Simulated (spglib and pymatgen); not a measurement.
Space group P4/mmm (No. 123); a = 3.7276 Å, b = 3.7276 Å, c = 7.9700 Å, α = 90.00°, β = 90.00°, γ = 90.00°

| atom | site | symmetry | x | y | z |
|---|---|---|---|---|---|
| Eu | 1a | 4/mmm | 0.0000 | 0.0000 | 0.0000 |
| Mg | 2h | 4mm | 0.5000 | 0.5000 | 0.2737 |
| H | 4i | 2mm. | 0.0000 | 0.5000 | 0.2081 |
| H | 1c | 4/mmm | 0.5000 | 0.5000 | 0.0000 |
| H | 1d | 4/mmm | 0.5000 | 0.5000 | 0.5000 |

Question: Generate every atomic position in the conventional cell.

Answer: 9 atoms, in fractional coordinates:

```tsv
atom	x	y	z
Eu	0.0000	0.0000	0.0000
Mg	0.5000	0.5000	0.2737
Mg	0.5000	0.5000	0.7263
H	0.0000	0.5000	0.2081
H	0.0000	0.5000	0.7919
H	0.5000	0.0000	0.2081
H	0.5000	0.0000	0.7919
H	0.5000	0.5000	0.0000
H	0.5000	0.5000	0.5000
```

Coordinates from mp-643738 of the Materials Project (computed, not measured). By spglib and pymatgen, symprec 0.01 Å.
